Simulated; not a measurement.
# Where F_i (7-fold void) puts its levels in the gap of KYBeF6 (P2_1/m), part 2 of 2

Aim: at which Fermi levels does F_i (7-fold void) in KYBeF6 (P2_1/m) change its charge? The model is a cell of 36 host atoms with 1 F put in.

Place-levels on PBEsol runs: charge-transition levels and formation energies with image-charge correction and potential alignment at the atomic sites; PAW set soft_1.

So far. Step 3 (Placing the levels, PBEsol, a 2×2×2 shifted mesh): Under PBEsol the gap is 7.48 eV, (+1/0) -0.15 (outside the gap) (with band filling), (0/−1) 0.88 eV. Step 4 (place-levels, PBEsol, k-mesh 1x1x1 Gamma): Under PBEsol the gap is 7.48 eV, (+1/0) -0.30 (outside the gap), (0/−1) 0.89 eV; the stage before (PBEsol, at other k-points) gave a gap of 7.48 eV and levels within 0.15 eV of these.

## Step 5: Placing the levels, PBEsol, k-mesh 1x1x1 quarter point

The energy is taken again at one point at (¼, ¼, ¼), on the same structure.

File qm1.s1/input.yaml:

```yaml
crystal:
  checkpoint: "../qm1.relax.run"
  host: checkpoint
total_charge: -1
basis:
  ecutwfc: 420
  xc_grid: 2
hamiltonian:
  xc: pbesol
  pseudopotentials: { kind: paw, paw: { folder: soft_1 }, xc_functional: pbe }
kpoints:
  mp_grid: { grid: [1, 1, 1], shift: [0.25, 0.25, 0.25] }
scf:
  occupations: { method: fermi_dirac, width: 0.01 }
  max_iter: 100
output:
  forces: true
  eigenvalues: true
  charged_corrections:
    epsilon: [2.2, 2.26, 2.2]
    static_epsilon: [[7.71, 0.0, 0.52], [0.0, 8.84, 0.0], [0.52, 0.0, 8.61]]
    defect_position: [0.472721, 0.259433, 0.277279]
checkpoint:
  read: "../qm1.relax.run"
  write: "../qm1.s1.run"
  compress: false
  write_wavefunctions: false
  write_every: 100000
```

Elapsed: 3.3 s, on 8 threads of Arm Neoverse N1, shared host; peak memory 0.78 GiB.

File levels.s1.yaml:

```yaml
host:
  run: host.s1.run
  levels_from: { run: edges.s1.run }
states: [qm1.s1.run, q0_M1.s1.run, qp1.s1.run, qp1_M2.s1.run]
geometry_from:
  qm1.s1.run: qm1.relax.run
  q0_M1.s1.run: q0_M1.relax.run
  qp1.s1.run: qp1.relax_smeared.run
  qp1_M2.s1.run: qp1_M2.relax.run
  host.s1.run: host.relax.run
chemical_potentials:
  F:
    energy: -797.650638
    dataset: "<sha256 of the dataset>"
```

Started as:

```console
dft place-levels levels.s1.yaml -- --threads 8 --pin off --max-ram 15073MiB
```

Numbers of over 12 decimals in the logs are rounded to 6 here.

What it wrote:

```text
[...]
(0/-1) 0.882 eV above the valence edge, 6.598 eV under the conduction edge
formation energy of charge +1: +0.866 eV with the Fermi level at the valence edge
formation energy of charge 0: +0.709 eV with the Fermi level at the valence edge
formation energy of charge -1: +1.591 eV with the Fermi level at the valence edge
[...]
[... the lines on each state left out ...]
```

Elapsed: 0.33 s, on 8 threads.

Under PBEsol the gap is 7.48 eV, (+1/0) -0.16 (outside the gap) (with band filling), (0/−1) 0.88 eV; the stage before (PBEsol, at other k-points) gave a gap of 7.48 eV and levels within 0.14 eV of these.

## Step 6: Placing the levels, PBEsol, k-mesh 1x1x1 zone corner

The energy is taken again at a 1×1×1 shifted mesh, on the same structure.

qm1.s2/input.yaml, as its differences from qm1.s1/input.yaml of step 5:

```diff
@@ -11,3 +11,3 @@
 kpoints:
-  mp_grid: { grid: [1, 1, 1], shift: [0.25, 0.25, 0.25] }
+  mp_grid: { grid: [1, 1, 1], shift: [0.5, 0.5, 0.5] }
 scf:
@@ -24,3 +24,3 @@
   read: "../qm1.relax.run"
-  write: "../qm1.s1.run"
+  write: "../qm1.s2.run"
   compress: false
```

Elapsed: 3 s, on 8 threads; peak memory 0.75 GiB.

File levels.s2.yaml:

```yaml
host:
  run: host.s2.run
  levels_from: { run: edges.s2.run }
states: [qm1.s2.run, q0_M1.s2.run, qp1.s2.run, qp1_M2.s2.run]
geometry_from:
  qm1.s2.run: qm1.relax.run
  q0_M1.s2.run: q0_M1.relax.run
  qp1.s2.run: qp1.relax_smeared.run
  qp1_M2.s2.run: qp1_M2.relax.run
  host.s2.run: host.relax.run
chemical_potentials:
  F:
    energy: -797.650638
    dataset: "<sha256 of the dataset>"
```

Started as:

```console
dft place-levels levels.s2.yaml -- --threads 8 --pin off --max-ram 15073MiB
```

What it wrote:

```text
[...]
(0/-1) 0.880 eV above the valence edge, 6.600 eV under the conduction edge
formation energy of charge +1: +0.887 eV with the Fermi level at the valence edge
formation energy of charge 0: +0.718 eV with the Fermi level at the valence edge
formation energy of charge -1: +1.598 eV with the Fermi level at the valence edge
[...]
[... the lines on each state left out ...]
```

Wall time 0.33 s (8 threads).

Under PBEsol the gap is 7.48 eV, (+1/0) -0.17 (outside the gap) (with band filling), (0/−1) 0.88 eV; the stage before (PBEsol, at other k-points) gave a gap of 7.48 eV and levels within 0.01 eV of these.

## Step 7: Levels against the band edges, PBEsol, k-mesh 2x2x2 Gamma

The energy is taken again at a 2×2×2 Γ-centred mesh, on the same structure.

qm1.s3/input.yaml, as its differences from qm1.s2/input.yaml of step 6:

```diff
@@ -11,3 +11,3 @@
 kpoints:
-  mp_grid: { grid: [1, 1, 1], shift: [0.5, 0.5, 0.5] }
+  mp_grid: { grid: [2, 2, 2] }
 scf:
@@ -24,3 +24,3 @@
   read: "../qm1.relax.run"
-  write: "../qm1.s2.run"
+  write: "../qm1.s3.run"
   compress: false
```

Elapsed: 12 s, on 8 threads; peak memory 2.8 GiB.

File levels.s3.yaml:

```yaml
host:
  run: host.s3.run
  levels_from: { run: edges.s3.run }
states: [qm1.s3.run, q0_M1.s3.run, qp1.s3.run, qp1_M2.s3.run]
geometry_from:
  qm1.s3.run: qm1.relax.run
  q0_M1.s3.run: q0_M1.relax.run
  qp1.s3.run: qp1.relax_smeared.run
  qp1_M2.s3.run: qp1_M2.relax.run
  host.s3.run: host.relax.run
chemical_potentials:
  F:
    energy: -797.650638
    dataset: "<sha256 of the dataset>"
```

Started as:

```console
dft place-levels levels.s3.yaml -- --threads 8 --pin off --max-ram 15073MiB
```

What it wrote:

```text
[...]
(0/-1) 0.880 eV above the valence edge, 6.600 eV under the conduction edge
formation energy of charge +1: +0.863 eV with the Fermi level at the valence edge
formation energy of charge 0: +0.714 eV with the Fermi level at the valence edge
formation energy of charge -1: +1.594 eV with the Fermi level at the valence edge
[...]
[... the lines on each state left out ...]
```

The job ended after 0.35 s (8 threads).

Under PBEsol the gap is 7.48 eV, (+1/0) -0.15 (outside the gap) (with band filling), (0/−1) 0.88 eV; the stage before (PBEsol, at other k-points) gave a gap of 7.48 eV and levels within 0.02 eV of these.

## Step 8: Levels against the band edges, PBEsol, k-mesh 3x3x3 Gamma

The energy is taken again at a 3×3×3 Γ-centred mesh, on the same structure.

qm1.s4/input.yaml, as its differences from qm1.s3/input.yaml of step 7:

```diff
@@ -11,3 +11,3 @@
 kpoints:
-  mp_grid: { grid: [2, 2, 2] }
+  mp_grid: { grid: [3, 3, 3] }
 scf:
@@ -24,3 +24,3 @@
   read: "../qm1.relax.run"
-  write: "../qm1.s3.run"
+  write: "../qm1.s4.run"
   compress: false
```

Elapsed: 42 s, on 8 threads; peak memory 3.4 GiB; 5.4 min of CPU time.

File levels.s4.yaml:

```yaml
host:
  run: host.s4.run
  levels_from: { run: edges.s4.run }
states: [qm1.s4.run, q0_M1.s4.run, qp1.s4.run, qp1_M2.s4.run]
geometry_from:
  qm1.s4.run: qm1.relax.run
  q0_M1.s4.run: q0_M1.relax.run
  qp1.s4.run: qp1.relax_smeared.run
  qp1_M2.s4.run: qp1_M2.relax.run
  host.s4.run: host.relax.run
chemical_potentials:
  F:
    energy: -797.650638
    dataset: "<sha256 of the dataset>"
```

Started as:

```console
dft place-levels levels.s4.yaml -- --threads 8 --pin off --max-ram 15073MiB
```

What it wrote:

```text
[...]
(0/-1) 0.880 eV above the valence edge, 6.601 eV under the conduction edge
formation energy of charge +1: +0.865 eV with the Fermi level at the valence edge
formation energy of charge 0: +0.714 eV with the Fermi level at the valence edge
formation energy of charge -1: +1.594 eV with the Fermi level at the valence edge
[...]
[... the lines on each state left out ...]
```

Wall time 0.38 s (8 threads).

Under PBEsol the gap is 7.48 eV, (+1/0) -0.15 (outside the gap) (with band filling), (0/−1) 0.88 eV; the stage before (PBEsol, at other k-points) gave a gap of 7.48 eV and levels within 0.00 eV of these.

## Step 9: Side by side

Levels between neighbouring charges, in eV above each run's own valence top:

```
                            gap (eV)  (+1/0)  (0/−1)  CPU time a state at this stage (restarts are quicker than cold starts)
PBEsol, 2×2×2 shifted mesh      7.48   -0.15    0.88                                                                 3.5 min
        k-mesh 1x1x1 Gamma      7.48   -0.30    0.89                                                                    28 s
k-mesh 1x1x1 quarter point      7.48   -0.16    0.88                                                                    27 s
  k-mesh 1x1x1 zone corner      7.48   -0.17    0.88                                                                    28 s
        k-mesh 2x2x2 Gamma      7.48   -0.15    0.88                                                                 2.4 min
        k-mesh 3x3x3 Gamma      7.48   -0.15    0.88                                                                 9.2 min
```

Cost of the single points in the series (mean over the states), on Arm Neoverse N1, shared host:

```
                   setting  threads  wall time  peak memory (GiB)  SCF cycles  plane waves
        k-mesh 1x1x1 Gamma        8      4.4 s               0.83           8         9279
k-mesh 1x1x1 quarter point        8      4.3 s                1.1           2         9279
  k-mesh 1x1x1 zone corner        8      4.4 s                1.0           8         9279
        k-mesh 2x2x2 Gamma        8       20 s                3.1           7         9279
        k-mesh 3x3x3 Gamma        8       71 s                4.0           7         9279
```

## Step 10: Results

```
gap of the host                                                             : 7.48 eV (PBEsol)
level (plus 1/0)                                                            : 0.15 eV below the valence top (-0.26 eV above the valence top without the band-filling term)
level (0/minus 1)                                                           : 0.88 eV above the valence top
lowest of the charges placed, just above the valence top (0.02 eV)          : 0
lowest of the charges placed, just below the conduction bottom (0.02 eV)    : −1
lowest formation energy at mid-gap of the charges run, elemental references : -2.15 eV
```

**Reading.** Of the charges placed (−1, 0 and +1), the lowest changes at 0.88 eV (0/−1) above the valence top, in a gap of 7.48 eV. Charges below −1 were not placed, so these runs say nothing of levels that involve them. States placed: +1 at 2 μB and 0 μB; 0 at 1 μB; −1 at 0 μB. Other spin states or structures, where not listed, weren't placed. The program finds carriers beyond a band edge of the host and adds a band-filling term at charge +1 (-0.10 eV); steps to such a charge show no bound level, and a defect level inside a band would be read the same way. Against the last setting (k-mesh 3x3x3 Gamma) the levels differ by up to 0.15 eV at k-mesh 1x1x1 Gamma, 0.01 eV at k-mesh 1x1x1 quarter point, 0.02 eV at k-mesh 1x1x1 zone corner, 0.00 eV at k-mesh 2x2x2 Gamma; coarse members of the series are not the defect's levels. At charge −1 and 0 the atom put in ends up to 1.1 Å from its starting place, so the name tells the start alone and the levels can join different sites. The program doubts the alignment of potentials for at least one state, a sign that the cell is small. Keep in mind: the images are only 7.4 Å apart; PBEsol makes the gap too small and tends to spread out bound carriers; where a gas molecule sets a chemical potential or the host's formation energy, its binding is uncorrected.

[Logs are printed without paths, hosts, clocks, repeated set-up lines and the standing remarks that a program may print on its own settings, such as how far it seeks lower states.]

[Hosts, paths, dates, database ids (printed as entryN), source tags and the programs' standing remarks are cut or masked in the printed files.]

[Where a table of states has a column of steps, it counts the stored structures, which are thinned; the runs took as many ionic steps or more.]

[A defect's name tells the site on which it was built; relaxed atoms can leave that site.]

[For some hosts the program warned that the k-mesh of the response run may be too coarse for force constants and the static dielectric constant; such warnings are not shown here.]
